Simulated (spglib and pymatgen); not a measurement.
## K$_{2}$Ge$_{2}$Pb$_{2}$O$_{7}$ in P-3

Space group P-3 (No. 147); a = b = 5.886 Å, c = 8.109 Å, α = β = 90.00°, γ = 120.00°

| atom | site | symmetry | x | y | z |
|---|---|---|---|---|---|
| K | 2d | 3.. | 0.3333 | 0.6667 | 0.0796 |
| Ge | 2c | 3.. | 0.0000 | 0.0000 | 0.2774 |
| Pb | 2d | 3.. | 0.6667 | 0.3333 | 0.3818 |
| O | 6g | 1 | 0.3284 | 0.1799 | 0.2090 |
| O | 1b | -3.. | 0.0000 | 0.0000 | 0.5000 |

Problem. Expand the sites to the full conventional cell.

Solution. 13 atoms, in fractional coordinates:

| atom | x | y | z |
|---|---|---|---|
| K | 0.3333 | 0.6667 | 0.0796 |
| K | 0.6667 | 0.3333 | 0.9204 |
| Ge | 0.0000 | 0.0000 | 0.2774 |
| Ge | 0.0000 | 0.0000 | 0.7226 |
| Pb | 0.3333 | 0.6667 | 0.6182 |
| Pb | 0.6667 | 0.3333 | 0.3818 |
| O | 0.1485 | 0.3284 | 0.7910 |
| O | 0.1799 | 0.8515 | 0.7910 |
| O | 0.3284 | 0.1799 | 0.2090 |
| O | 0.6716 | 0.8201 | 0.7910 |
| O | 0.8201 | 0.1485 | 0.2090 |
| O | 0.8515 | 0.6716 | 0.2090 |
| O | 0.0000 | 0.0000 | 0.5000 |

The structure is the DFT-relaxed one (GGA, GGA+U or r2SCAN) of Materials Project entry mp-608014. By spglib and pymatgen, symprec 0.01 Å.
